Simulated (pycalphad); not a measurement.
# Effect of Zr content in Al-Zr

Source of the numbers: pycalphad with the COST 507 light-alloy database (1999); pressure 1 atm. The database dates from 1999; later assessments differ in places, in temperatures and in the compounds included. Amounts are mole fractions of atoms.

```tsv
alloy	liquidus (K)	first solid	solidus (K)	phases at 775 K
Al-16.58Zr (at.%)	1851	AL3ZR	934	AL3ZR 0.66, FCC_A1 0.34
Al-22.1Zr (at.%)	___	AL3ZR	934	___
Al-33.15Zr (at.%)	1907	AL2ZR	1888	AL2ZR 0.98, AL3ZR 0.02
Al-88.4Zr (at.%)	1973	BCC_A2	1816	HCP_A3 0.63, ALZR3 0.37
```

Q: Fill in the missing entries.

A: 
- Al-22.1Zr (at.%), liquidus (K): 1887
- Al-22.1Zr (at.%), phases at 775 K: AL3ZR 0.88, FCC_A1 0.12

Database names, with the compositions (at.%) that they take in these runs: AL3ZR: Al 75 Zr 25; AL2ZR: Al 67 Zr 33; ALZR3: Zr 75 Al 25. FCC_A1 is fcc; BCC_A2 is bcc; HCP_A3 is hcp.
